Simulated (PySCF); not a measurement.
Gas-phase reaction: NH3 + 6 SiH2Cl ⇌ SiCl3NH2 + SiHCl3 + 4 SiH3

Computed with PySCF (xtb for GFN2) and rigid-rotor harmonic-oscillator thermochemistry at 1 bar. † marks an energy on the PBE0/def2-TZVP geometry and frequencies; other levels use their own. MP2 and CCSD(T) freeze the core. 6-31G* has spherical d functions here. Open shells (unrestricted): SiH2Cl (multiplicity 2), SiH3 (multiplicity 2); the rest are closed-shell singlets. GFN2 has no spin-polarisation term. B3LYP is the form with VWN-RPA correlation. SiH2Cl, SiCl3NH2: computed as isolated molecules; such fragments, hydroxides, amides, oligomers or adducts are transient or little studied in the gas. MP2 isn't extrapolated to the basis-set limit. CCSD(T) isn't extrapolated to the basis-set limit.

| level | ΔH°(298 K), kJ |
|---|---|
| B3LYP/6-31G* | -377 |
| B3LYP/def2-TZVP† | ? |
| BLYP/def2-TZVP† | -347 |
| CCSD(T)/def2-TZVPP† | ? |
| GFN2-xTB | ? |
| MP2/def2-SVP† | ? |
| PBE/def2-SVP | -393 |
| PBE/def2-TZVP† | -370 |
| PBE0/def2-SVP† | -411 |
| r2SCAN/def2-TZVP† | -398 |
| ωB97X-V/def2-TZVP† | -430 |

Problem. Some entries are withheld; supply them.

Solution. 
- B3LYP/def2-TZVP†, ΔH°(298 K), kJ: -373
- CCSD(T)/def2-TZVPP†, ΔH°(298 K), kJ: -428
- GFN2-xTB, ΔH°(298 K), kJ: -322
- MP2/def2-SVP†, ΔH°(298 K), kJ: -449
